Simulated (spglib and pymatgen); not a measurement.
Here is the system:

```
Ca2InPd2
1.0
    5.08181    -2.87398     0.00000
    5.08181     2.87398     0.00000
   -2.07678     0.00000     7.89836
Ca In Pd
4 2 4
Direct
  0.20459   0.49761   0.85080
  0.79541   0.50239   0.14920
  0.50239   0.79541   0.64920
  0.49761   0.20459   0.35080
  0.84784   0.15216   0.75000
  0.15216   0.84784   0.25000
  0.99587   0.27189   0.50281
  0.00413   0.72811   0.49719
  0.72811   0.00413   0.99719
  0.27189   0.99587   0.00281
```

### Question
Find the space group, the conventional cell and the occupied Wyckoff positions.

### Answer
Monoclinic, point group 2/m, Pearson symbol mS20; the primitive cell holds 10 atoms. Sites, in one of the equivalent choices of origin:

Space group C2/c (No. 15); a = 10.1636 Å, b = 5.7480 Å, c = 8.1668 Å, α = 90.00°, β = 104.73°, γ = 90.00°

```json
[
 {"atom": "Ca", "site": "8f", "symmetry": "1", "x": "0.3511", "y": "0.1465", "z": "0.3508"},
 {"atom": "In", "site": "4e", "symmetry": "2", "x": "0.0000", "y": "0.1522", "z": "0.2500"},
 {"atom": "Pd", "site": "8f", "symmetry": "1", "x": "0.1339", "y": "0.1380", "z": "0.0028"}
]
```

The structure is the DFT-relaxed one (GGA, GGA+U or r2SCAN) of Materials Project entry mp-20792. By spglib and pymatgen, symprec 0.01 Å.
